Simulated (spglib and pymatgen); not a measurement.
## Fe$_{11}$Si$_{5}$ in Pm-3m

Space group Pm-3m (No. 221); a = 5.532 Å, b = 5.532 Å, c = 5.532 Å, α = 90.00°, β = 90.00°, γ = 90.00°

| atom | site | symmetry | x | y | z |
|---|---|---|---|---|---|
| Fe | 8g | .3m | 0.2528 | 0.2528 | 0.2528 |
| Fe | 3d | 4/mm.m | 0.0000 | 0.0000 | 0.5000 |
| Si | 1b | m-3m | 0.5000 | 0.5000 | 0.5000 |
| Si | 3c | 4/mm.m | 0.0000 | 0.5000 | 0.5000 |
| Si | 1a | m-3m | 0.0000 | 0.0000 | 0.0000 |

### Question
Describe the stacking of atomic layers parallel to (211) and the surface mesh of an ideal cut.

### Answer
Surface mesh 7.824 Å × 9.582 Å, angle 90.0°, area 74.97 Å². The stacking repeats (up to a lateral shift) every 2.259 Å. Layers (atoms within 0.1 Å grouped), per mesh:

| layer | height (Å) | atoms | gap to next (Å) |
|---|---|---|---|
| 1 | 0.03 | Fe5 Si3 | 1.13 |
| 2 | 1.15 | Fe6 Si2 | 1.13 |

Structure: Materials Project mp-19800, relaxed with DFT. (spglib and pymatgen; tolerance 0.01 Å.)
